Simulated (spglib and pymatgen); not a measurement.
**BaCeN2 in P6₃/mmc**

```cif
data_Ba2Ce2N4
_chemical_formula_sum 'Ba2 Ce2 N4'
_space_group_name_H-M_alt 'P63/mmc'
_space_group_IT_number 194
_space_group_name_Hall '-P 6c 2c'
_cell_length_a 3.68036
_cell_length_b 3.68036
_cell_length_c 12.67760
_cell_angle_alpha 90.000
_cell_angle_beta 90.000
_cell_angle_gamma 120.000
loop_
_atom_site_label
_atom_site_type_symbol
_atom_site_symmetry_multiplicity
_atom_site_Wyckoff_symbol
_atom_site_fract_x
_atom_site_fract_y
_atom_site_fract_z
_atom_site_occupancy
Ba1 Ba 2 d 0.66667 0.33333 0.25000 1
Ce1 Ce 2 a 0.00000 0.00000 0.00000 1
N1 N 4 f 0.33333 0.66667 0.09595 1
```

Task: How many optical modes are there at Γ, of which symmetry, and which show in IR and Raman spectra?

Result: Point group 6/mmm, 8 atoms in the primitive cell, 24 modes. Γ = A1g + 2B1g + E1g + 2E2g + 3A2u + 2B2u + 3E1u + 2E2u. Acoustic: A2u + E1u. IR active: 2A2u + 2E1u. Raman active: A1g + E1g + 2E2g. Silent: 2B1g + 2B2u + 2E2u. (Labels as in phonopy's character tables, standard setting.)

Coordinates from mp-4887 of the Materials Project (computed, not measured). By spglib and pymatgen, symprec 0.01 Å.
